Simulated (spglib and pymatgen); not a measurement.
K₂SbH₅O₆: a form to analyse

Space group P-1 (No. 2); a = 5.379 Å, b = 6.685 Å, c = 9.245 Å, α = 83.87°, β = 75.99°, γ = 84.66°

| atom | site | symmetry | x | y | z |
|---|---|---|---|---|---|
| K | 2i | 1 | 0.2279 | 0.8044 | 0.0676 |
| K | 2i | 1 | 0.3274 | 0.2732 | 0.5755 |
| Sb | 2i | 1 | 0.0414 | 0.2649 | 0.2734 |
| H | 2i | 1 | 0.6463 | 0.0757 | 0.2643 |
| H | 2i | 1 | 0.2085 | 0.5591 | 0.3767 |
| H | 2i | 1 | 0.6346 | 0.4622 | 0.2143 |
| H | 2i | 1 | 0.7900 | 0.6569 | 0.0062 |
| H | 2i | 1 | 0.7849 | 0.0640 | 0.5927 |
| O | 2i | 1 | 0.1560 | 0.7123 | 0.5226 |
| O | 2i | 1 | 0.2652 | 0.2380 | 0.0656 |
| O | 2i | 1 | 0.8347 | 0.0485 | 0.2276 |
| O | 2i | 1 | 0.2792 | 0.4828 | 0.2856 |
| O | 2i | 1 | 0.2977 | 0.0443 | 0.3306 |
| O | 2i | 1 | 0.8203 | 0.4844 | 0.1762 |

Task: Which reflections appear in the electron diffraction pattern down [111]?

Result: one of each Friedel pair, out to 0.70 1/Å (kinematic intensities, thin crystal, no double diffraction; above 0.5 % of the strongest):

```
hkl      g (1/Å)  d (Å)  I (%)
-------  -------  -----  -----
0 1 -1     0.195  5.115    100
1 0 -1     0.244  4.100     19
1 -1 0     0.252  3.963    2.9
1 1 -2     0.363  2.755    0.7
1 -2 1     0.380  2.632    2.0
0 2 -2     0.391  2.558     60
2 -1 -1    0.456  2.192     26
2 0 -2     0.488  2.050     90
2 -2 0     0.505  1.981     16
1 2 -3     0.530  1.888    1.8
1 -3 2     0.549  1.822     13
0 3 -3     0.586  1.705     21
2 1 -3     0.587  1.704     15
2 -3 1     0.615  1.627     28
3 -1 -2    0.687  1.456     16
3 -2 -1    0.696  1.437    1.7
```

Structure: Materials Project mp-1194509, relaxed with DFT. Analysis: spglib and pymatgen, 0.01 Å.
